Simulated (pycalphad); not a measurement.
Source of the numbers: pycalphad with the COST 507 light-alloy database (1999); pressure 1 atm. No gas phase is included, though pure Al would boil below 3050 K. These are 1990s assessments: newer ones move some temperatures and phases. Diffusion is slow at the low end, where real alloys seldom reach equilibrium.

Molar enthalpy of W-59.7Al (at.%) in equilibrium (SER reference):

```json
[
 {"T (K)": "3050", "H (kJ/mol)": "96.32", "phases": "LIQUID"},
 {"T (K)": "2975", "H (kJ/mol)": "93.63", "phases": "LIQUID"},
 {"T (K)": "2900", "H (kJ/mol)": "90.82", "phases": "LIQUID + BCC_A2"},
 {"T (K)": "2750", "H (kJ/mol)": "84.22", "phases": "LIQUID + BCC_A2"},
 {"T (K)": "2600", "H (kJ/mol)": "78.18", "phases": "LIQUID + BCC_A2"},
 {"T (K)": "2450", "H (kJ/mol)": "72.51", "phases": "LIQUID + BCC_A2"},
 {"T (K)": "2300", "H (kJ/mol)": "67.09", "phases": "LIQUID + BCC_A2"},
 {"T (K)": "2150", "H (kJ/mol)": "61.84", "phases": "LIQUID + BCC_A2"},
 {"T (K)": "2000", "H (kJ/mol)": "56.73", "phases": "LIQUID + BCC_A2"},
 {"T (K)": "1925", "H (kJ/mol)": "51.85", "phases": "AL2W + BCC_A2"},
 {"T (K)": "1850", "H (kJ/mol)": "49.46", "phases": "AL2W + BCC_A2"},
 {"T (K)": "1700", "H (kJ/mol)": "44.72", "phases": "AL2W + BCC_A2"},
 {"T (K)": "1550", "H (kJ/mol)": "28.05", "phases": "AL4W + BCC_A2"},
 {"T (K)": "1400", "H (kJ/mol)": "23.37", "phases": "AL4W + BCC_A2"},
 {"T (K)": "1250", "H (kJ/mol)": "18.74", "phases": "AL4W + BCC_A2"},
 {"T (K)": "1100", "H (kJ/mol)": "14.14", "phases": "AL4W + BCC_A2"},
 {"T (K)": "950", "H (kJ/mol)": "9.52", "phases": "AL4W + BCC_A2"},
 {"T (K)": "800", "H (kJ/mol)": "4.95", "phases": "AL4W + BCC_A2"},
 {"T (K)": "650", "H (kJ/mol)": "0.67", "phases": "AL4W + BCC_A2"},
 {"T (K)": "500", "H (kJ/mol)": "-3.41", "phases": "AL4W + BCC_A2"}
]
```

Cooling from 2975 K to 1925 K, across the freezing range, releases 41.8 kJ/mol, or 463 J/g. The slope is 36 J/(mol K) in the liquid and 32 J/(mol K) just below the solidus, where it includes any heat of precipitation. Liquidus 2912 K, solidus 1926 K. Changes were sought between steps of 75 K, so a narrower field can be missed.

Database names, with the compositions (at.%) that they take in these runs: AL2W: Al 67 W 33; AL4W: Al 80 W 20. BCC_A2 is bcc.
